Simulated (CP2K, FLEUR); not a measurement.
A CP2K input for a self-consistent single point of ZrTi (P1, 2 atoms in the cell) (DFT LDA (Pade form), GPW, TZVP-MOLOPT-SR-GTH basis, GTH-PADE potentials (GTH_POTENTIALS)):

```
&GLOBAL
  PROJECT calc
  RUN_TYPE ENERGY_FORCE
  PRINT_LEVEL LOW
&END GLOBAL
&FORCE_EVAL
  METHOD Quickstep
  STRESS_TENSOR ANALYTICAL
  &DFT
    BASIS_SET_FILE_NAME BASIS_MOLOPT_UCL
    POTENTIAL_FILE_NAME GTH_POTENTIALS
    &QS
      METHOD GPW
      EPS_DEFAULT 1E-10
    &END QS
    &MGRID
      CUTOFF 600
      REL_CUTOFF 50
      NGRIDS 5
    &END MGRID
    &SCF
      SCF_GUESS ATOMIC
      EPS_SCF 1E-6
      MAX_SCF 100
      ADDED_MOS 5
      &DIAGONALIZATION
        ALGORITHM STANDARD
      &END DIAGONALIZATION
      &MIXING
        METHOD BROYDEN_MIXING
        ALPHA 0.3
        NBUFFER 8
        BETA 1.5
      &END MIXING
      &SMEAR ON
        METHOD GAUSSIAN
        SIGMA [eV] 0.1
      &END SMEAR
    &END SCF
    &KPOINTS
      SCHEME MONKHORST-PACK 8 8 6
      GAMMA_CENTERED T
    &END KPOINTS
    &XC
      &XC_FUNCTIONAL PADE
      &END XC_FUNCTIONAL
    &END XC
    &PRINT
      &MO
        EIGENVALUES T
        OCCUPATION_NUMBERS T
        NDIGITS 8
        FILENAME mo
        &EACH
          QS_SCF 0
        &END EACH
        ADD_LAST NUMERIC
      &END MO
      &MULLIKEN OFF
      &END MULLIKEN
    &END PRINT
  &END DFT
  &SUBSYS
    &CELL
      ABC 3.11193000 3.11193000 4.19777000
      ALPHA_BETA_GAMMA 90.00000000 90.00000000 90.00000000
      PERIODIC XYZ
    &END CELL
    &COORD
      Zr       1.56274901     1.55731247     2.16873589
      Ti      -0.00678401    -0.00134747    -0.06985089
    &END COORD
    &KIND Zr
      BASIS_SET TZVP-MOLOPT-SR-GTH-q12
      POTENTIAL GTH-PADE-q12
    &END KIND
    &KIND Ti
      BASIS_SET TZVP-MOLOPT-SR-GTH-q12
      POTENTIAL GTH-PADE-q12
    &END KIND
  &END SUBSYS
  &PRINT
    &FORCES ON
    &END FORCES
    &STRESS_TENSOR ON
    &END STRESS_TENSOR
  &END PRINT
&END FORCE_EVAL
```

Task: Translate this input to FLEUR.

Result: This is the input that was run; spellings and numerical settings could be chosen otherwise.

Input of the input generator:

```
ZrTi crystal
&input film=f /
3.1119300000 0.0000000000 0.0000000000
0.0000000000 3.1119300000 0.0000000000
0.0000000000 0.0000000000 4.1977700000
1.8897261246
1.0 1.0 1.0

2
40 0.5021800000 0.5004330000 0.5166400000
22 -0.0021800000 -0.0004330000 -0.0166400000

&comp jspins=1 /
&exco xctyp='pz' /
&kpt div1=8 div2=8 div3=6 gamma=t /
&end /
```

```xml
<?xml version="1.0" encoding="UTF-8" standalone="no"?>
<fleurInput fleurInputVersion="0.39">
   <comment>
      ZrTi crystal                                                                                        
   </comment>
   <calculationSetup>
      <cutoffs Kmax="3.9" Gmax="13.7" GmaxXC="13.7" numbands="0"/>
      <scfLoop itmax="100" minDistance="0.00001" maxIterBroyd="15" imix="Anderson" alpha="0.05" precondParam="0.0" spinf="2.0"/>
      <coreElectrons ctail="T" frcor="F" kcrel="0" coretail_lmax="0"/>
      <xcFunctional name="pz" relativisticCorrections="F"/>
      <magnetism jspins="1"/>
      <soc l_soc="F" theta="0.0" phi="0.0" spav="F"/>
      <expertModes spex="0" secvar="F"/>
      <geometryOptimization l_f="T" forcealpha="1.0" forcemix="BFGS" epsdisp="0.00001" epsforce="0.00001"/>
      <ldaU l_linMix="F" mixParam="0.05" spinf="1.0"/>
   </calculationSetup>
   <cell>
      <bzIntegration valenceElectrons="24.0" mode="gauss" fermiSmearingEnergy="0.00367493">
         <kPointListSelection listName="default-1"/>
         <!-- k-points included here -->
         <xi:include xmlns:xi="http://www.w3.org/2001/XInclude" href="kpts.xml"> </xi:include>
      </bzIntegration>
      <!-- symmetry operations included here -->
      <xi:include xmlns:xi="http://www.w3.org/2001/XInclude" href="sym.xml"> </xi:include>
      <bulkLattice scale="1.0">
         <bravaisMatrix>
            <row-1>    5.8806954189264777     0.0000000000000000     0.0000000000000000</row-1>
            <row-2>    0.0000000000000000     5.8806954189264777     0.0000000000000000</row-2>
            <row-3>    0.0000000000000000     0.0000000000000000     7.9326356340621418</row-3>
         </bravaisMatrix>
      </bulkLattice>
   </cell>
   <atomSpecies>
      <species name="Zirconium (Zr)" element="Zr" atomicNumber="40">
         <mtSphere radius="2.54" gridPoints="895" logIncrement="0.014"/>
         <atomicCutoffs lmax="10" lnonsphr="8"/>
         <electronConfig flipSpins="F">
            <coreConfig>(1s1/2) (2s1/2) (2p1/2) (2p3/2) (3s1/2) (3p1/2) (3p3/2) (3d3/2) (3d5/2)</coreConfig>
            <valenceConfig>(4s1/2) (4p1/2) (4p3/2) (5s1/2) (4d3/2) (4d5/2)</valenceConfig>
            <stateOccupation state="(4d3/2)" spinUp="0.4" spinDown="0.4"/>
            <stateOccupation state="(4d5/2)" spinUp="0.6" spinDown="0.6"/>
         </electronConfig>
         <energyParameters s="5" p="5" d="4" f="4"/>
         <lo type="SCLO" l="0" n="4" eDeriv="0"/>
         <lo type="SCLO" l="1" n="4" eDeriv="0"/>
      </species>
      <species name="Titanium (Ti)" element="Ti" atomicNumber="22">
         <mtSphere radius="2.54" gridPoints="895" logIncrement="0.014"/>
         <atomicCutoffs lmax="10" lnonsphr="8"/>
         <electronConfig flipSpins="F">
            <coreConfig>(1s1/2) (2s1/2) (2p1/2) (2p3/2)</coreConfig>
            <valenceConfig>(3s1/2) (3p1/2) (3p3/2) (4s1/2) (3d3/2) (3d5/2)</valenceConfig>
            <stateOccupation state="(3d3/2)" spinUp="0.4" spinDown="0.4"/>
            <stateOccupation state="(3d5/2)" spinUp="0.6" spinDown="0.6"/>
         </electronConfig>
         <energyParameters s="4" p="4" d="3" f="4"/>
         <lo type="SCLO" l="0" n="3" eDeriv="0"/>
         <lo type="SCLO" l="1" n="3" eDeriv="0"/>
      </species>
   </atomSpecies>
   <atomGroups>
      <atomGroup species="Zirconium (Zr)">
         <relPos label="                   1">-.4978200000 -.4995670000 -.4833600000</relPos>
         <force calculate="T" relaxXYZ="TTT"/>
      </atomGroup>
      <atomGroup species="Titanium (Ti)">
         <relPos label="                   2">-.0021800000 -.0004330000 -.0166400000</relPos>
         <force calculate="T" relaxXYZ="TTT"/>
      </atomGroup>
   </atomGroups>
   <output dos="F" band="F" slice="F">
      <checks vchk="F" cdinf="F"/>
      <bandDOS minEnergy="-.5*Htr" maxEnergy="0.5*Htr" sigma="0.015" storeEVData="T"/>
      <vacuumDOS vacdos="F" integ="F" star="F" nstars="0" locx1="0.0" locy1="0.0" locx2="0.0" locy2="0.0" nstm="0" tworkf="0.0"/>
      <unfoldingBand unfoldBand="F" supercellX="1" supercellY="1" supercellZ="1"/>
      <plotting iplot="0" polar="F">
         <plot TwoD="T" vec1="  1.0  0.0  0.0" vec2="  0.0  1.0  0.0" vec3="  0.0  0.0  1.0" zero="  0.0  0.0  0.0" file="plot"/>
      </plotting>
      <chargeDensitySlicing numkpt="0" minEigenval="0.0" maxEigenval="0.0" nnne="0" pallst="F"/>
      <specialOutput eonly="F"/>
      <magneticCircularDichroism mcd="F" energyLo="-10.0" energyUp="0.0"/>
   </output>
  <!-- We include the file relax.xml here to enable relaxations (see documentation) -->
  <xi:include xmlns:xi="http://www.w3.org/2001/XInclude" href="relax.xml"> <xi:fallback/> </xi:include>
</fleurInput>
```

Basis settings and potentials, where a program has them, do not carry over. This input uses DFT, LDA (Perdew-Zunger), all-electron FLAPW (FLEUR), scalar-relativistic valence. LDA parametrisations can differ slightly between programs.

The starting cell comes from a database of computed structures (which also holds hypothetical and non-ambient phases and stackings), without a prior relaxation at this level. Its atoms were displaced at random from the sites of space group no. 123.
